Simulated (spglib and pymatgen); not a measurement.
## HfGa in Pbcm

Space group Pbcm (No. 57); a = 9.142 Å, b = 8.484 Å, c = 5.626 Å, α = β = γ = 90.00°

```csv
atom,site,symmetry,x,y,z
Hf,4c,2..,0.1117,0.7500,0.0000
Hf,4d,..m,0.6169,0.0261,0.2500
Hf,4d,..m,0.1939,0.1344,0.2500
Ga,4c,2..,0.4350,0.2500,0.0000
Ga,4d,..m,0.0869,0.4504,0.2500
Ga,4d,..m,0.6503,0.3656,0.2500
```

**Question.** Decompose the zone-centre vibrations into irreducible representations and say which are IR or Raman active.

**Answer.** Point group mmm, 24 atoms in the primitive cell, 72 modes. Γ = 10Ag + 12B1g + 8B2g + 6B3g + 6Au + 8B1u + 12B2u + 10B3u. Acoustic: B1u + B2u + B3u. IR active: 7B1u + 11B2u + 9B3u. Raman active: 10Ag + 12B1g + 8B2g + 6B3g. Silent: 6Au. (Labels as in phonopy's character tables, standard setting.)

Coordinates from mp-510188 of the Materials Project (computed, not measured). (spglib and pymatgen; tolerance 0.01 Å.)
